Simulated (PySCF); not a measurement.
Gas-phase reaction: SnH2 + 2 HF ⇌ SnH4 + F2

Energies from PySCF, thermal terms from the rigid-rotor harmonic-oscillator model, ideal gas at 1 bar. † marks an energy on the PBE0/def2-TZVP geometry and frequencies. MP2 freezes the core. All species are closed-shell singlets. B3LYP is the form with VWN-RPA correlation. Sn: scalar-relativistic def2 core potential, no spin-orbit coupling. SnH2: computed as isolated molecules; such fragments, hydroxides, amides, oligomers or adducts are transient or little studied in the gas. MP2 isn't extrapolated to the basis-set limit.

MP2/def2-SVP† gives ΔH°(298 K) = 440 kJ.

Task: What do B3LYP/def2-TZVP†, BLYP/def2-TZVP†, LDA/def2-TZVP† give?

Result: B3LYP/def2-TZVP†: 446 kJ; BLYP/def2-TZVP†: 431 kJ; LDA/def2-TZVP†: 399 kJ. For scale, ΔH°(298 K) is 440 kJ at this level, 433 kJ at ωB97M-V/def2-TZVP†, and runs from 363 to 491 kJ over the 18 levels computed.
